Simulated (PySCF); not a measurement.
Gas-phase reaction: HBNH + 2 NH₂ ⇌ H₂BNH₂ + N₂H₂

Energies from PySCF (xtb for GFN2), thermal terms from the rigid-rotor harmonic-oscillator model, ideal gas at 1 bar. † marks an energy on the PBE0/def2-TZVP geometry and frequencies; other levels use their own. MP2 and CCSD(T) freeze the core. Open shells (unrestricted): NH₂ (multiplicity 2); the rest are closed-shell singlets. GFN2 has no spin-polarisation term. HBNH, H₂BNH₂: computed as isolated molecules; such fragments, hydroxides, amides, oligomers or adducts are transient or little studied in the gas. MP2 isn't extrapolated to the basis-set limit; its ΔH°(298 K) is -317.4 kJ in def2-SVP and -311.6 kJ in def2-TZVPP. CCSD(T) isn't extrapolated to the basis-set limit; its ΔH°(298 K) is -308.2 kJ in def2-SVP and -297.2 kJ in def2-TZVPP. The harmonic model lacks anharmonicity and excited electronic states, which grow with temperature; levels with a mode under 35 cm⁻¹ are left out.

ΔH° and ΔS° at 298 K: CCSD(T)/def2-SVP† -308 kJ, -153 J/K; GFN2-xTB -454 kJ, -153 J/K; MP2/def2-SVP† -317 kJ, -153 J/K; PBE/def2-TZVP† -321 kJ, -153 J/K; ωB97M-V/def2-TZVP† -313 kJ, -153 J/K.

Task: With the heat capacities included, give log10 K (1 bar) at 600, 800, 1200, 1600, 2000 K from CCSD(T)/def2-SVP†, GFN2-xTB, MP2/def2-SVP†, PBE/def2-TZVP†, ωB97M-V/def2-TZVP†.

Result: 
```tsv
T (K)	CCSD(T)/def2-SVP†	GFN2-xTB	MP2/def2-SVP†	PBE/def2-TZVP†	ωB97M-V/def2-TZVP†
600	18.6	31.2	19.4	19.7	19.0
800	11.7	21.2	12.3	12.5	12.0
1200	4.8	11.2	5.2	5.4	5.0
1600	1.4	6.2	1.7	1.8	1.6
2000	-0.6	3.2	-0.4	-0.3	-0.5
```
